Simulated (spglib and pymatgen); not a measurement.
Space group C2/m (No. 12); a = 7.262 Å, b = 12.153 Å, c = 7.921 Å, α = γ = 90.00°, β = 110.95°

```json
[
 {"atom": "Nb", "site": "4g", "symmetry": "2", "x": "0.0000", "y": "0.1212", "z": "0.0000"},
 {"atom": "Se", "site": "4i", "symmetry": "m", "x": "0.1319", "y": "0.0000", "z": "0.2970"},
 {"atom": "Se", "site": "4i", "symmetry": "m", "x": "0.3203", "y": "0.0000", "z": "0.1187"},
 {"atom": "I", "site": "8j", "symmetry": "1", "x": "0.2718", "y": "0.2964", "z": "0.2249"}
]
```

Question: Which lines does a powder of this crystal give with neutron radiation (λ = 1.5401 Å)?

Answer: Simulated powder pattern, neutron, λ = 1.5401 Å (kinematic, ideal powder, no thermal factors, coherent scattering alone; the 30 strongest lines at most, above 1 %, up to 2θ = 90°):

```
2θ (°)  d (Å)  I/Imax (%)                hkl
------  -----  ----------  -----------------
11.95   7.397          62              (001)
14.56   6.076          15              (020)
14.94   5.922          30              (110)
15.97   5.544          35           (-1 1 1)
26.21   3.396          16           (-1 3 1)
30.30   2.946         100              (131)
32.26   2.772          37     (-2 2 2)+(112)
34.73   2.580          26           (-1 1 3)
37.91   2.370          30           (-3 1 1)
38.30   2.348          25              (042)
38.61   2.329          19              (132)
39.55   2.276          14           (-2 2 3)
39.79   2.263          23              (240)
41.47   2.175          15           (-2 4 2)
42.05   2.146          30              (202)
46.61   1.947          23           (-1 1 4)
49.22   1.849          19     (-2 2 4)+(004)
52.85   1.730          22           (-4 2 2)
54.83   1.672          18           (-1 7 1)
57.17   1.609          17              (171)
58.38   1.579          30           (-3 5 3)
64.79   1.437          15              (025)
64.96   1.434          15           (-3 5 4)
73.55   1.286          13              (530)
77.44   1.231          19           (-5 5 1)
80.13   1.196          14           (-2 8 4)
82.99   1.162          19           (-4 8 2)
84.57   1.144          18  (-1 5 6)+(-4 6 5)
85.16   1.138          18     (116)+(-4 4 6)
89.42   1.095          13           (-2 8 5)
```

The structure is the DFT-relaxed one (GGA, GGA+U or r2SCAN) of Materials Project entry mp-1205627. By spglib and pymatgen, symprec 0.01 Å.
